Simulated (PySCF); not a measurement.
Gas-phase reaction: 3 BF₂OH = 2 BF₃ + B(OH)₃

Method: PySCF energies plus ideal-gas RRHO corrections (1 bar). † marks an energy on the PBE0/def2-TZVP geometry and frequencies; other levels use their own. MP2 freezes the core. 6-31G* has spherical d functions here. All species are closed-shell singlets. B3LYP is the form with VWN-RPA correlation. BF₂OH: computed as isolated molecules; such fragments, hydroxides, amides, oligomers or adducts are transient or little studied in the gas. MP2 isn't extrapolated to the basis-set limit.

| level | ΔH°(298 K), kJ |
|---|---|
| B3LYP/6-31G* | (withheld) |
| HF/def2-TZVP† | 12 |
| MP2/def2-SVP† | (withheld) |
| MP2/def2-TZVPP† | 8 |
| PBE0/def2-SVP† | 13 |
| r2SCAN/def2-TZVP† | (withheld) |
| LDA/def2-TZVP† | (withheld) |
| ωB97M-V/def2-TZVP† | 12 |

Task: What belongs in the gaps?

Result: 
- B3LYP/6-31G*, ΔH°(298 K), kJ: 10
- MP2/def2-SVP†, ΔH°(298 K), kJ: 9
- r2SCAN/def2-TZVP†, ΔH°(298 K), kJ: 12
- LDA/def2-TZVP†, ΔH°(298 K), kJ: 12
